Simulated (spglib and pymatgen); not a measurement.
```cif
data_Co6Li2O12
_chemical_formula_sum 'Li2 Co6 O12'
_space_group_name_H-M_alt 'C2/m'
_space_group_IT_number 12
_space_group_name_Hall '-C 2y'
_cell_length_a 4.83527
_cell_length_b 8.28823
_cell_length_c 5.07395
_cell_angle_alpha 90.000
_cell_angle_beta 108.469
_cell_angle_gamma 90.000
loop_
_atom_site_label
_atom_site_type_symbol
_atom_site_symmetry_multiplicity
_atom_site_Wyckoff_symbol
_atom_site_fract_x
_atom_site_fract_y
_atom_site_fract_z
_atom_site_occupancy
Li1 Li 2 b 0.00000 0.50000 0.00000 1
Co1 Co 4 h 0.50000 0.16910 0.50000 1
Co2 Co 2 c 0.50000 0.50000 0.50000 1
O1 O 8 j 0.26178 0.33688 0.29801 1
O2 O 4 i 0.27278 0.00000 0.30209 1
```

Task: List the strongest reflections for Ag Kα radiation (λ = 0.560885 Å).

Result: Simulated powder pattern, Ag Kα, λ = 0.560885 Å (kinematic, ideal powder, no thermal factors, no anomalous dispersion; the 30 strongest lines at most, above 1 %, up to 2θ = 30°):

```json
[
 {"2θ (°)": "6.68", "d (Å)": "4.813", "I/Imax (%)": "100", "hkl": "(001)"},
 {"2θ (°)": "13.39", "d (Å)": "2.406", "I/Imax (%)": "4.8", "hkl": "(002)"},
 {"2θ (°)": "13.51", "d (Å)": "2.384", "I/Imax (%)": "11", "hkl": "(-2 0 1)"},
 {"2θ (°)": "13.61", "d (Å)": "2.367", "I/Imax (%)": "22", "hkl": "(130)"},
 {"2θ (°)": "14.05", "d (Å)": "2.293", "I/Imax (%)": "3.1", "hkl": "(200)"},
 {"2θ (°)": "14.16", "d (Å)": "2.276", "I/Imax (%)": "6.2", "hkl": "(-1 3 1)"},
 {"2θ (°)": "16.06", "d (Å)": "2.008", "I/Imax (%)": "18", "hkl": "(-2 0 2)"},
 {"2θ (°)": "16.14", "d (Å)": "1.998", "I/Imax (%)": "35", "hkl": "(131)"},
 {"2θ (°)": "17.40", "d (Å)": "1.855", "I/Imax (%)": "3.5", "hkl": "(201)"},
 {"2θ (°)": "17.49", "d (Å)": "1.845", "I/Imax (%)": "6.6", "hkl": "(-1 3 2)"},
 {"2θ (°)": "20.14", "d (Å)": "1.604", "I/Imax (%)": "1.5", "hkl": "(003)"},
 {"2θ (°)": "20.60", "d (Å)": "1.568", "I/Imax (%)": "6.0", "hkl": "(-2 0 3)"},
 {"2θ (°)": "20.66", "d (Å)": "1.564", "I/Imax (%)": "12", "hkl": "(132)+(-2 4 1)"},
 {"2θ (°)": "22.35", "d (Å)": "1.447", "I/Imax (%)": "5.0", "hkl": "(202)"},
 {"2θ (°)": "22.43", "d (Å)": "1.442", "I/Imax (%)": "9.8", "hkl": "(-1 3 3)+(-2 4 2)"},
 {"2θ (°)": "23.24", "d (Å)": "1.392", "I/Imax (%)": "11", "hkl": "(-3 3 1)"},
 {"2θ (°)": "23.43", "d (Å)": "1.381", "I/Imax (%)": "5.1", "hkl": "(060)"},
 {"2θ (°)": "24.20", "d (Å)": "1.338", "I/Imax (%)": "5.2", "hkl": "(330)"},
 {"2θ (°)": "24.21", "d (Å)": "1.337", "I/Imax (%)": "5.3", "hkl": "(-3 3 2)"},
 {"2θ (°)": "24.39", "d (Å)": "1.328", "I/Imax (%)": "5.1", "hkl": "(061)"},
 {"2θ (°)": "26.20", "d (Å)": "1.237", "I/Imax (%)": "2.2", "hkl": "(133)"},
 {"2θ (°)": "26.91", "d (Å)": "1.205", "I/Imax (%)": "1.4", "hkl": "(331)"},
 {"2θ (°)": "26.92", "d (Å)": "1.205", "I/Imax (%)": "2.8", "hkl": "(-3 3 3)+(-4 0 1)"},
 {"2θ (°)": "26.96", "d (Å)": "1.203", "I/Imax (%)": "2.0", "hkl": "(004)"},
 {"2θ (°)": "27.08", "d (Å)": "1.198", "I/Imax (%)": "1.4", "hkl": "(062)"},
 {"2θ (°)": "27.14", "d (Å)": "1.195", "I/Imax (%)": "2.4", "hkl": "(-2 6 1)"},
 {"2θ (°)": "28.13", "d (Å)": "1.154", "I/Imax (%)": "2.2", "hkl": "(203)"},
 {"2θ (°)": "28.20", "d (Å)": "1.151", "I/Imax (%)": "4.4", "hkl": "(-1 3 4)"},
 {"2θ (°)": "28.32", "d (Å)": "1.147", "I/Imax (%)": "2.4", "hkl": "(400)+(170)"},
 {"2θ (°)": "28.53", "d (Å)": "1.138", "I/Imax (%)": "4.6", "hkl": "(-2 6 2)"}
]
```

Coordinates from mp-752635 of the Materials Project (computed, not measured). Worked out with spglib and pymatgen to 0.01 Å.
